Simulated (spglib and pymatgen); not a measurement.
Simulated powder pattern, Cu Kα, λ = 1.54184 Å (kinematic, ideal powder, no thermal factors, no anomalous dispersion; the 14 strongest lines at most, above 1 %, up to 2θ = 90°):

| 2θ (°) | I/Imax (%) |
|---|---|
| 27.95 | 100 |
| 29.95 | 83 |
| 32.32 | 21 |
| 33.07 | 25 |
| 35.26 | 19 |
| 46.51 | 17 |
| 46.92 | 25 |
| 48.58 | 24 |
| 51.62 | 12 |
| 54.81 | 17 |
| 55.01 | 9.8 |
| 57.77 | 24 |
| 58.28 | 12 |
| 61.14 | 11 |

### Question
Pick the candidate that matches the pattern.
(A) EuTiO3, Pm-3m (No. 221), a = b = c = 3.9039 Å, α = β = γ = 90.00°
(B) EuTaO4, C2/c (No. 15), a = 7.0965 Å, b = 11.0785 Å, c = 5.1153 Å, α = γ = 90.00°, β = 130.23°
(C) EuTa2O6, P4/mmm (No. 123), a = b = 3.9367 Å, c = 7.9659 Å, α = β = γ = 90.00°
(D) NaTaO3, P4/mbm (No. 127), a = b = 5.4771 Å, c = 3.9591 Å, α = β = γ = 90.00°

### Answer
B, EuTaO4, C2/c (No. 15), a = 7.0965 Å, b = 11.0785 Å, c = 5.1153 Å, α = γ = 90.00°, β = 130.23°

Other candidates: EuTa2O6, DFT-relaxed, Materials Project mp-20092; EuTiO3, DFT-relaxed, Materials Project mp-22246; NaTaO3, DFT-relaxed, Materials Project mp-4675.

Coordinates from mp-4271 of the Materials Project (computed, not measured). (spglib and pymatgen; tolerance 0.01 Å.)
